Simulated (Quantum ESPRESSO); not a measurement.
**Quadrupole interaction in BaTiSO$_{2}$ (changed cell)**

```
CELL_PARAMETERS angstrom
      4.80960     0.00000     0.00000
      0.00000     4.13058     0.00000
      0.00000     0.00000     4.13058
ATOMIC_POSITIONS crystal
  Ba 0.50000 0.50000 0.50000
  Ti 0.00000 0.00000 0.00000
  S  0.50000 0.00000 0.00000
  O  0.00000 0.50000 0.00000
  O  0.00000 0.00000 0.50000
```
The cell was made here from a computed Materials Project entry: one of 3 O replaced by S, cell and atoms relaxed (PBE without dispersion, pw.x of a modified build of Quantum ESPRESSO, symmetry kept). The parent is BaTiO3 in Pm-3m. The swapped cell is a model, not a known phase. Stability against distortions was not tested. The run has no spin polarisation.

Computed: field gradients by PBE PAW (JTH datasets; density from pw.x of Quantum ESPRESSO, gradients reconstructed from it by a script), 22.5 Ha, k-mesh 6×6×6 through Γ.

```csv
site,site symmetry,Vzz (10²¹ V/m²),η_Q,∣C_Q∣ (MHz)
Ba (atom 1),4/mmm,10.56,0.00,62.6 (¹³⁷Ba)
Ti (atom 2),4/mmm,4.24,0.00,31.0 (⁴⁷Ti)
S (atom 3),4/mmm,6.35,0.00,10.4 (³³S)
"O (atoms 4, 5)",mmm,-3.88,0.22,2.40 (¹⁷O)
```

Quadrupole moments taken as inputs (sizes, barn, from the tables of PySCF and pymatgen): ¹³⁷Ba 0.245, ⁴⁷Ti 0.302, ³³S 0.0678, ¹⁷O 0.0256.

Principal values are ordered |Vxx| ≤ |Vyy| ≤ |Vzz|, η = (Vxx − Vyy)/Vzz, and C_Q = eQVzz/h is given by its size. Cores are frozen. Against all-electron runs on small test molecules, this scheme's |Vzz| missed by −3 % on S, −2 to +6 % on O. Ba, Ti had no test against all-electron runs. Spin–orbit coupling is left out, a limit on Ba.
